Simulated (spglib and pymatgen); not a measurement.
```cif
data_S36
_chemical_formula_sum 'S36'
_space_group_name_H-M_alt 'P21/c'
_space_group_IT_number 14
_space_group_name_Hall '-P 2ybc'
_cell_length_a 10.80825
_cell_length_b 7.40969
_cell_length_c 16.09397
_cell_angle_alpha 90.000
_cell_angle_beta 129.582
_cell_angle_gamma 90.000
loop_
_atom_site_label
_atom_site_type_symbol
_atom_site_symmetry_multiplicity
_atom_site_Wyckoff_symbol
_atom_site_fract_x
_atom_site_fract_y
_atom_site_fract_z
_atom_site_occupancy
S1 S 4 e 0.14900 0.48200 0.43700 1
S2 S 4 e 0.28380 0.91470 0.09040 1
S3 S 4 e 0.35220 0.48930 0.33600 1
S4 S 4 e 0.49060 0.06410 0.18830 1
S5 S 4 e 0.83300 0.44020 0.14860 1
S6 S 4 e 0.23070 0.26670 0.24160 1
S7 S 4 e 0.04010 0.25030 0.43120 1
S8 S 4 e 0.33310 0.04350 0.34200 1
S9 S 4 e 0.20170 0.04410 0.48340 1
```

Question: Decompose the zone-centre vibrations into irreducible representations and say which are IR or Raman active.

Answer: Point group 2/m, 36 atoms in the primitive cell, 108 modes. Γ = 27Ag + 27Bg + 27Au + 27Bu. Acoustic: Au + 2Bu. IR active: 26Au + 25Bu. Raman active: 27Ag + 27Bg. Silent: none. (Labels as in phonopy's character tables, standard setting.)

Question: State what symmetry allows for the dielectric, piezoelectric and elastic tensors.

Answer: 
```
Item                                                                                                         Value
------------------------  ----------------------------------------------------------------------------------------
Point group                                                                                                    2/m
Centre of inversion                                                                                            yes
Chiral (Sohncke) group                                                                                          no
Spontaneous polarisation                                                                                 forbidden
Dielectric tensor                                                       4 independent; non-zero ε11, ε22, ε33, ε13
Piezoelectric tensor                                                                                      all zero
Elastic tensor            13 independent; non-zero C11, C12, C13, C15, C22, C23, C25, C33, C35, C44, C46, C55, C66
```

(Cartesian frame: b along y, a along x; Voigt indices.)

Coordinates from mp-557488 of the Materials Project (computed, not measured). Worked out with spglib and pymatgen to 0.01 Å.
